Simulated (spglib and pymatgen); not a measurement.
Simulated powder pattern, Cu Kα1, λ = 1.54056 Å (kinematic, ideal powder, no thermal factors, no anomalous dispersion; the 14 strongest lines at most, above 1 %, up to 2θ = 90°):

| 2θ (°) | I/Imax (%) |
|---|---|
| 13.99 | 100 |
| 17.81 | 24 |
| 23.02 | 35 |
| 28.49 | 19 |
| 29.97 | 34 |
| 30.05 | 15 |
| 30.28 | 32 |
| 31.52 | 45 |
| 34.83 | 37 |
| 38.58 | 42 |
| 41.72 | 18 |
| 44.87 | 20 |
| 52.31 | 21 |
| 54.41 | 18 |

### Question
Pick the candidate that matches the pattern.
A) LuWClO4, P-1 (No. 2), a = 5.9863 Å, b = 6.5353 Å, c = 6.9597 Å, α = 73.44°, β = 77.17°, γ = 70.71°
B) LuH2ClO2, P2₁/m (No. 11), a = 6.0905 Å, b = 3.4519 Å, c = 6.5308 Å, α = γ = 90.00°, β = 104.42°
C) MgH4(ClO)2, C2/m (No. 12), a = 8.0511 Å, b = 8.4815 Å, c = 3.7030 Å, α = γ = 90.00°, β = 105.05°
D) BaHClO, Pnma (No. 62), a = 7.4810 Å, b = 4.4631 Å, c = 9.3815 Å, α = β = γ = 90.00°

### Answer
B, LuH2ClO2, P2₁/m (No. 11), a = 6.0905 Å, b = 3.4519 Å, c = 6.5308 Å, α = γ = 90.00°, β = 104.42°

Other candidates: MgH4(ClO)2, DFT-relaxed, Materials Project mp-24336; BaHClO, DFT-relaxed, Materials Project mp-24565; LuWClO4, DFT-relaxed, Materials Project mp-1103690.

Structure: Materials Project mp-1095529, relaxed with DFT. (spglib and pymatgen; tolerance 0.01 Å.)
